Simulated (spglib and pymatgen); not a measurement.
Simulated powder pattern, Fe Kα, λ = 1.93735 Å (kinematic, ideal powder, no thermal factors, no anomalous dispersion; the 14 strongest lines at most, above 1 %, up to 2θ = 90°):

```tsv
2θ (°)	I/Imax (%)
18.01	100
25.08	60
31.47	21
36.13	14
36.50	92
39.65	71
47.78	24
52.30	33
59.10	19
61.59	43
65.69	14
66.63	14
67.80	22
79.53	17
```

Pick the candidate that matches the pattern.
(A) LaPO4, P6₂22 (No. 180), a = b = 7.2181 Å, c = 6.4553 Å, α = β = 90.00°, γ = 120.00°
(B) GaPO4, P3₁21 (No. 152), a = b = 4.8963 Å, c = 11.0897 Å, α = β = 90.00°, γ = 120.00°
(C) CePO4, P6₄22 (No. 181), a = b = 7.1443 Å, c = 6.4398 Å, α = β = 90.00°, γ = 120.00°
(D) Ce(P3Ru)4, Im-3 (No. 204), a = b = c = 8.0553 Å, α = β = γ = 90.00°

C, CePO4, P6₄22 (No. 181), a = b = 7.1443 Å, c = 6.4398 Å, α = β = 90.00°, γ = 120.00°

Other candidates: LaPO4, DFT-relaxed, Materials Project mp-8133; GaPO4, DFT-relaxed, Materials Project mp-4122; Ce(P3Ru)4, DFT-relaxed, Materials Project mp-10069.

Structure: Materials Project mp-557624, relaxed with DFT. Worked out with spglib and pymatgen to 0.01 Å.
